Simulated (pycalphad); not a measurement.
CALPHAD calculation (pycalphad, COST 507 light-alloy database (1999)), 1 atm. The data set is of 1999 and partly superseded. Diffusion is slow at the low end, where real alloys seldom reach equilibrium.

## Al-0.33Li-8.92Mg (at.%): equilibrium cooling sequence

```json
[
 {"T (°C)": "618.8", "phases above": "liquid", "phases below": "fcc + liquid"},
 {"T (°C)": "531.8", "phases above": "fcc + liquid", "phases below": "fcc"},
 {"T (°C)": "327.7", "phases above": "fcc", "phases below": "ALMG_BETA + fcc"}
]
```

Changes were sought between steps of 20 K, so a narrower field can be missed.

Database names, with the compositions (at.%) that they take in these runs: ALMG_BETA: Al 61 Mg 39.
